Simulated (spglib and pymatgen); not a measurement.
```yaml
crystal:
  lattice:
    - [2.00868, -9.01024, 0.00000]
    - [2.00868, 9.01024, 0.00000]
    - [0.00000, 0.00000, 4.03726]
  atoms:
    - { symbol: Ce, position: [0.09853, 0.90147, 0.75000] }
    - { symbol: Ce, position: [0.90147, 0.09853, 0.25000] }
    - { symbol: Si, position: [0.32036, 0.67964, 0.75000] }
    - { symbol: Si, position: [0.67964, 0.32036, 0.25000] }
    - { symbol: Rh, position: [0.54870, 0.45130, 0.25000] }
    - { symbol: Rh, position: [0.45130, 0.54870, 0.75000] }
    - { symbol: Rh, position: [0.24981, 0.75019, 0.25000] }
    - { symbol: Rh, position: [0.75019, 0.24981, 0.75000] }
```

**Question.** Compute the reciprocal basis b1, b2, b3 (a_i·b_j = 2π δ_ij).

**Answer.** rows in 1/Å:
```
 1.5640  -0.3487   0.0000
 1.5640   0.3487   0.0000
 0.0000   0.0000   1.5563
```

Zone volume 1.697 Å⁻³.

**Question.** How many irreducible k-points remain of a Γ-centred 6×6×6 mesh, with time reversal?

**Answer.** 52 of 216.

Structure: Materials Project mp-31078, relaxed with DFT. Analysis: spglib and pymatgen, 0.01 Å.
